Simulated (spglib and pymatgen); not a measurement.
**Eu(CuSn)2: one structure**

```cif
data_Cu4Eu2Sn4
_chemical_formula_sum 'Eu2 Cu4 Sn4'
_space_group_name_H-M_alt 'C2/m'
_space_group_IT_number 12
_space_group_name_Hall '-C 2y'
_cell_length_a 11.17351
_cell_length_b 4.29032
_cell_length_c 4.75660
_cell_angle_alpha 90.000
_cell_angle_beta 108.694
_cell_angle_gamma 90.000
loop_
_atom_site_label
_atom_site_type_symbol
_atom_site_symmetry_multiplicity
_atom_site_Wyckoff_symbol
_atom_site_fract_x
_atom_site_fract_y
_atom_site_fract_z
_atom_site_occupancy
Eu1 Eu 2 a 0.00000 0.00000 0.00000 1
Cu1 Cu 4 i 0.24214 0.50000 0.14408 1
Sn1 Sn 4 i 0.35902 0.00000 0.42814 1
```

Question: Which lines does a powder of this crystal give with Cu Kα radiation (λ = 1.54184 Å)?

Answer: Simulated powder pattern, Cu Kα, λ = 1.54184 Å (kinematic, ideal powder, no thermal factors, no anomalous dispersion; the 30 strongest lines at most, above 1 %, up to 2θ = 90°):

```tsv
2θ (°)	I/Imax (%)	hkl
28.09	66	(-1 1 1)
29.88	18	(201)
31.76	73	(111)
32.87	100	(310)
33.32	67	(-4 0 1)
33.97	11	(-3 1 1)
38.07	28	(-2 0 2)
40.02	14	(002)
42.12	48	(020)
42.82	10	(311)
43.73	14	(-1 1 2)
44.95	24	(401)
45.45	29	(-3 1 2)
47.92	8.1	(510)
48.80	26	(112)
53.44	11	(-5 1 2)
54.74	32	(-4 2 1)
57.88	10	(511)
58.06	16	(-2 2 2)
59.50	8.7	(022)
62.04	25	(-7 1 1)
63.29	17	(421)
63.53	9.9	(-1 1 3)
67.75	8.1	(-6 0 3)
70.44	9.2	(203)
71.14	10	(330)
83.09	9.1	(-6 2 3)
85.62	11	(223)
86.41	8.1	(820)
86.97	8.3	(-5 1 4)
```

The structure is the DFT-relaxed one (GGA, GGA+U or r2SCAN) of Materials Project entry mp-1069357. (spglib and pymatgen; tolerance 0.01 Å.)
